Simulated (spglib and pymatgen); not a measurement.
The cell below is in an arbitrary setting: basis, origin, orientation and order of atoms are not standard.

```yaml
crystal:
  lattice:
    - [3.17266, -4.19077, 1.61397]
    - [6.96454, -4.36600, -6.29486]
    - [0.31886, 3.87433, 0.06704]
  atoms:
    - { symbol: Cu, position: [0.15959, 0.06827, 0.78639] }
    - { symbol: Cu, position: [0.65959, 0.06827, 0.78639] }
    - { symbol: Dy, position: [0.03113, 0.69673, 0.28639] }
    - { symbol: Dy, position: [0.78805, 0.43981, 0.28639] }
    - { symbol: O, position: [0.65959, 0.56827, 0.78639] }
    - { symbol: O, position: [0.15959, 0.56827, 0.78639] }
    - { symbol: Se, position: [0.34274, 0.88512, 0.28639] }
    - { symbol: Se, position: [0.47644, 0.25142, 0.28639] }
```

Problem. Reduce this cell to its standard setting and name the space group.

Solution. Tetragonal, point group 4/mmm, Pearson symbol tP8; the primitive cell holds 8 atoms. Sites, in one of the equivalent choices of origin:

Space group P4/nmm, origin choice 1 (No. 129); a = 3.8880 Å, b = 3.8880 Å, c = 8.7726 Å, α = 90.00°, β = 90.00°, γ = 90.00°

```tsv
atom	site	symmetry	x	y	z
Dy	2c	4mm	0.5000	0.0000	0.1285
Cu	2b	-4m2	0.5000	0.5000	0.5000
Se	2c	4mm	0.0000	0.5000	0.3168
O	2a	-4m2	0.0000	0.0000	0.0000
```

The structure is the DFT-relaxed one (GGA, GGA+U or r2SCAN) of Materials Project entry mp-9304. Worked out with spglib and pymatgen to 0.01 Å.
